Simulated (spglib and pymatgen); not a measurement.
```cif
data_Si6Ti6V4
_chemical_formula_sum 'Ti6 V4 Si6'
_space_group_name_H-M_alt 'P63/mcm'
_space_group_IT_number 193
_space_group_name_Hall '-P 6c 2'
_cell_length_a 7.31229
_cell_length_b 7.31229
_cell_length_c 4.92322
_cell_angle_alpha 90.000
_cell_angle_beta 90.000
_cell_angle_gamma 120.000
loop_
_atom_site_label
_atom_site_type_symbol
_atom_site_symmetry_multiplicity
_atom_site_Wyckoff_symbol
_atom_site_fract_x
_atom_site_fract_y
_atom_site_fract_z
_atom_site_occupancy
Ti1 Ti 6 g 0.24603 0.24603 0.25000 1
V1 V 4 d 0.33333 0.66667 0.00000 1
Si1 Si 6 g 0.60074 0.60074 0.25000 1
```

Do the factor-group analysis of the Γ-point phonons.

Point group 6/mmm, 16 atoms in the primitive cell, 48 modes. Γ = 2A1g + 3A2g + B1g + 2B2g + 3E1g + 5E2g + 3A2u + 3B1u + 2B2u + 5E1u + 3E2u. Acoustic: A2u + E1u. IR active: 2A2u + 4E1u. Raman active: 2A1g + 3E1g + 5E2g. Silent: 3A2g + B1g + 2B2g + 3B1u + 2B2u + 3E2u. (Labels as in phonopy's character tables, standard setting.)

The structure is the DFT-relaxed one (GGA, GGA+U or r2SCAN) of Materials Project entry mp-1217138. Analysis: spglib and pymatgen, 0.01 Å.
